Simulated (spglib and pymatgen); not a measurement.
NbFeB in P-62m

```cif
data_B3Fe3Nb3
_chemical_formula_sum 'Nb3 Fe3 B3'
_space_group_name_H-M_alt 'P-62m'
_space_group_IT_number 189
_space_group_name_Hall 'P -6 -2'
_cell_length_a 6.01343
_cell_length_b 6.01343
_cell_length_c 3.17153
_cell_angle_alpha 90.000
_cell_angle_beta 90.000
_cell_angle_gamma 120.000
loop_
_atom_site_label
_atom_site_type_symbol
_atom_site_symmetry_multiplicity
_atom_site_Wyckoff_symbol
_atom_site_fract_x
_atom_site_fract_y
_atom_site_fract_z
_atom_site_occupancy
Nb1 Nb 3 g 0.40935 0.40935 0.50000 1
Fe1 Fe 3 f 0.00000 0.24063 0.00000 1
B1 B 2 c 0.33333 0.66667 0.00000 1
B2 B 1 b 0.00000 0.00000 0.50000 1
```

Q: How many optical modes are there at Γ, of which symmetry, and which show in IR and Raman spectra?

A: Point group -6m2, 9 atoms in the primitive cell, 27 modes. Γ = 2A1' + 2A2' + 7E' + A1'' + 4A2'' + 2E''. Acoustic: E' + A2''. IR active: 6E' + 3A2''. Raman active: 2A1' + 6E' + 2E''. Silent: 2A2' + A1''. (Labels as in phonopy's character tables, standard setting.)

Structure: Materials Project mp-1080817, relaxed with DFT. By spglib and pymatgen, symprec 0.01 Å.
